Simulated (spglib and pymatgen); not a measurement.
Simulated powder pattern, Fe Kα, λ = 1.93735 Å (kinematic, ideal powder, no thermal factors, no anomalous dispersion; the 14 strongest lines at most, above 1 %, up to 2θ = 90°):

| 2θ (°) | I/Imax (%) |
|---|---|
| 19.58 | 15 |
| 32.24 | 100 |
| 38.00 | 6.5 |
| 39.76 | 10 |
| 46.24 | 37 |
| 50.67 | 2.2 |
| 57.49 | 40 |
| 61.34 | 3.3 |
| 67.47 | 23 |
| 71.01 | 3.1 |
| 76.76 | 19 |
| 81.26 | 3.3 |
| 85.71 | 8.2 |
| 89.02 | 2.0 |

Which structure gives this pattern?
(A) Cs2KPdF6, Fm-3m (No. 225), a = b = c = 9.3277 Å, α = β = γ = 90.00°
(B) Cs2KPrF6, Fm-3m (No. 225), a = b = c = 9.8213 Å, α = β = γ = 90.00°
(C) Cs2KPdF6, I4/mmm (No. 139), a = b = 6.4964 Å, c = 9.6171 Å, α = β = γ = 90.00°
(D) Cs2KLaF6, Fm-3m (No. 225), a = b = c = 9.8675 Å, α = β = γ = 90.00°

D, Cs2KLaF6, Fm-3m (No. 225), a = b = c = 9.8675 Å, α = β = γ = 90.00°

Other candidates: Cs2KPdF6, DFT-relaxed, Materials Project mp-1113037; Cs2KPdF6, DFT-relaxed, Materials Project mp-1205635; Cs2KPrF6, DFT-relaxed, Materials Project mp-1111021.

Structure: Materials Project mp-1206736, relaxed with DFT. Analysis: spglib and pymatgen, 0.01 Å.
